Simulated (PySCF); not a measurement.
Gas-phase reaction: 3 SiI₄ + SiH₄ = 4 SiHI₃

Computed with PySCF and rigid-rotor harmonic-oscillator thermochemistry at 1 bar. † marks an energy on the PBE0/def2-TZVP geometry and frequencies; other levels use their own. CCSD(T) freezes the core. All species are closed-shell singlets. I: scalar-relativistic def2 core potential, no spin-orbit coupling. CCSD(T) isn't extrapolated to the basis-set limit.

```tsv
level	ΔH°(298 K), kJ
BLYP/def2-TZVP†	[?]
CCSD(T)/def2-SVP†	-11
HF/def2-TZVP†	[?]
M06-2X/def2-TZVP†	-21
PBE/def2-SVP	[?]
PBE/def2-TZVP†	[?]
PBE0/def2-TZVP	-21
LDA/def2-TZVP†	-8
ωB97M-V/def2-TZVP†	-9
```

Problem. Fill in the missing entries.

Solution. 
- BLYP/def2-TZVP†, ΔH°(298 K), kJ: -25
- HF/def2-TZVP†, ΔH°(298 K), kJ: -51
- PBE/def2-SVP, ΔH°(298 K), kJ: -13
- PBE/def2-TZVP†, ΔH°(298 K), kJ: -16
